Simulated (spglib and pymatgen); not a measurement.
Space group P4/mmm (No. 123); a = 3.3583 Å, b = 3.3583 Å, c = 12.4968 Å, α = 90.00°, β = 90.00°, γ = 90.00°

```csv
atom,site,symmetry,x,y,z
Er,2h,4mm,0.5000,0.5000,0.1319
Mg,2g,4mm,0.0000,0.0000,0.3352
Mg,1d,4/mmm,0.5000,0.5000,0.5000
Ru,1a,4/mmm,0.0000,0.0000,0.0000
```

The cell is strained by +3 % along [111]; perpendicular directions and fractional coordinates are kept.

Give the symmetry of the changed crystal and its independent sites.

Monoclinic, point group 2/m (order 4, from 16), Pearson symbol mS12. Geometry alone; nothing is said of energy. Sites in one of the equivalent settings:

Space group C2/m (No. 12); a = 4.7675 Å, b = 4.7493 Å, c = 12.8250 Å, α = γ = 90.00°, β = 91.12°

```csv
atom,site,symmetry,x,y,z
Er,4i,m,0.0000,0.5000,0.1319
Mg,4i,m,0.0000,0.0000,0.3352
Mg,2d,2/m,0.0000,0.5000,0.5000
Ru,2a,2/m,0.0000,0.0000,0.0000
```

Structure: Materials Project mp-1018684, relaxed with DFT. Analysis: spglib and pymatgen, 0.01 Å.
